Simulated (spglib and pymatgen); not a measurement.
Simulated powder pattern, Cu Kα, λ = 1.54184 Å (kinematic, ideal powder, no thermal factors, no anomalous dispersion; the 14 strongest lines at most, above 1 %, up to 2θ = 90°):

| 2θ (°) | I/Imax (%) |
|---|---|
| 20.47 | 20 |
| 23.20 | 42 |
| 27.83 | 36 |
| 28.47 | 100 |
| 30.53 | 37 |
| 31.71 | 15 |
| 34.79 | 31 |
| 36.53 | 19 |
| 37.10 | 20 |
| 40.18 | 16 |
| 44.06 | 23 |
| 46.54 | 18 |
| 47.37 | 20 |
| 49.63 | 22 |

### Question
To which candidate does the pattern belong?
(A) Ba5B3BrO9, C222₁ (No. 20), a = 10.6508 Å, b = 15.0814 Å, c = 8.1464 Å, α = β = γ = 90.00°
(B) Ba3In(BO3)3, R-3, hexagonal axes (No. 148), a = b = 12.8232 Å, c = 9.4288 Å, α = β = 90.00°, γ = 120.00°
(C) Ba2InBiO6, Fm-3m (No. 225), a = b = c = 8.6019 Å, α = β = γ = 90.00°
(D) Ba2ZrInO6, Fm-3m (No. 225), a = b = c = 8.5626 Å, α = β = γ = 90.00°

### Answer
B, Ba3In(BO3)3, R-3, hexagonal axes (No. 148), a = b = 12.8232 Å, c = 9.4288 Å, α = β = 90.00°, γ = 120.00°

Other candidates: Ba2ZrInO6, DFT-relaxed, Materials Project mp-1228073; Ba2InBiO6, DFT-relaxed, Materials Project mp-1228393; Ba5B3BrO9, DFT-relaxed, Materials Project mp-1199246.

Coordinates from mp-866313 of the Materials Project (computed, not measured). (spglib and pymatgen; tolerance 0.01 Å.)
